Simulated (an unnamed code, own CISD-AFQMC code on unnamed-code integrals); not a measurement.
H3AlSi, SMILES `[AlH2][SiH]` (triplet; the order of the spin states depends on the level) (charge 0, multiplicity 3). This triplet lies 0.19 eV above the relaxed singlet at the level composite: frozen-core CCSD(T) with HF/cc-pVQZ and the correlation energy extrapolated as X^-3 from cc-pVTZ and cc-pVQZ, plus CCSDT(Q) minus CCSD(T) in cc-pVDZ // PBE0-D3(BJ)/def2-TZVP (unnamed code); other levels give the other order.

Cartesian coordinates (Å):
SMILES: [AlH2][SiH]
```xyz
5

Al    -0.8596     0.0080    -0.0159
Si     1.4320    -0.5967    -0.3039
H     -1.9548    -0.9761    -0.5949
H     -1.2185     1.3569     0.7384
H      2.6009     0.2079     0.1763
```
Charge 0, spin multiplicity 3.

Frozen-core energies in cc-pVDZ from the unnamed code at a geometry from PBE0-D3(BJ)/def2-TZVP; the HF reference has <S^2> = 2.02 and the T1 diagnostic is 0.020.

```json
[
 {"level": "HF", "energy (Ha)": "-532.52633"},
 {"level": "MP2", "energy (Ha)": "-532.65800"},
 {"level": "CCSD", "energy (Ha)": "-532.69621"}
]
```

Estimate the energies of CCSD(T), CCSDT, CCSDT(Q), phaseless AFQMC, CISD trial (own CISD-AFQMC code on the unnamed code integrals; ±0.11 mHa) and CCSDTQ, and give each level's difference from CCSDTQ.


```json
[
 {"level": "MP2", "energy (Ha)": "-532.65800", "difference from CCSDTQ (mHa)": "43.79"},
 {"level": "CCSD", "energy (Ha)": "-532.69621", "difference from CCSDTQ (mHa)": "5.58"},
 {"level": "CCSD(T)", "energy (Ha)": "-532.70035", "difference from CCSDTQ (mHa)": "1.44"},
 {"level": "CCSDT", "energy (Ha)": "-532.70157", "difference from CCSDTQ (mHa)": "0.22"},
 {"level": "CCSDT(Q)", "energy (Ha)": "-532.70176", "difference from CCSDTQ (mHa)": "0.03"},
 {"level": "phaseless AFQMC, CISD trial (own CISD-AFQMC code on the unnamed code integrals; ±0.11 mHa)", "energy (Ha)": "-532.70164", "difference from CCSDTQ (mHa)": "0.15"},
 {"level": "CCSDTQ", "energy (Ha)": "-532.70179", "difference from CCSDTQ (mHa)": "0.00"}
]
```
